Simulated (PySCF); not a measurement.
Gas-phase reaction: SiH4 + SiF4 ⇌ 2 SiH2F + F2

Computed with PySCF and rigid-rotor harmonic-oscillator thermochemistry at 1 bar. † marks an energy on the PBE0/def2-TZVP geometry and frequencies; other levels use their own. CCSD(T) freezes the core. 6-31G* has spherical d functions here. Open shells (unrestricted): SiH2F (multiplicity 2); the rest are closed-shell singlets. B3LYP is the form with VWN-RPA correlation. SiH2F: computed as isolated molecules; such fragments, hydroxides, amides, oligomers or adducts are transient or little studied in the gas. CCSD(T) isn't extrapolated to the basis-set limit; its ΔH°(298 K) is 1145.2 kJ in def2-SVP and 1205.2 kJ in def2-TZVPP. The harmonic model lacks anharmonicity and excited electronic states, which grow with temperature; levels with a mode under 35 cm⁻¹ are left out.

ΔH° and ΔS° at 298 K: B3LYP/6-31G* 1146 kJ, 213 J/K; B3LYP/def2-TZVP† 1164 kJ, 213 J/K; BLYP/def2-TZVP† 1114 kJ, 213 J/K; CCSD(T)/def2-SVP† 1145 kJ, 213 J/K; CCSD(T)/def2-TZVPP† 1205 kJ, 213 J/K.

Problem. With the heat capacities included, give log10 K (1 bar) at 500, 600, 1000, 1200, 2000 K from B3LYP/6-31G*, B3LYP/def2-TZVP†, BLYP/def2-TZVP†, CCSD(T)/def2-SVP†, CCSD(T)/def2-TZVPP†.

Solution. 
```json
[
 {"T (K)": "500", "B3LYP/6-31G*": "-108.6", "B3LYP/def2-TZVP†": "-110.4", "BLYP/def2-TZVP†": "-105.2", "CCSD(T)/def2-SVP†": "-108.5", "CCSD(T)/def2-TZVPP†": "-114.8"},
 {"T (K)": "600", "B3LYP/6-31G*": "-88.7", "B3LYP/def2-TZVP†": "-90.2", "BLYP/def2-TZVP†": "-85.8", "CCSD(T)/def2-SVP†": "-88.6", "CCSD(T)/def2-TZVPP†": "-93.8"},
 {"T (K)": "1000", "B3LYP/6-31G*": "-48.8", "B3LYP/def2-TZVP†": "-49.7", "BLYP/def2-TZVP†": "-47.1", "CCSD(T)/def2-SVP†": "-48.8", "CCSD(T)/def2-TZVPP†": "-51.9"},
 {"T (K)": "1200", "B3LYP/6-31G*": "-38.9", "B3LYP/def2-TZVP†": "-39.6", "BLYP/def2-TZVP†": "-37.5", "CCSD(T)/def2-SVP†": "-38.8", "CCSD(T)/def2-TZVPP†": "-41.5"},
 {"T (K)": "2000", "B3LYP/6-31G*": "-19.1", "B3LYP/def2-TZVP†": "-19.5", "BLYP/def2-TZVP†": "-18.2", "CCSD(T)/def2-SVP†": "-19.1", "CCSD(T)/def2-TZVPP†": "-20.6"}
]
```
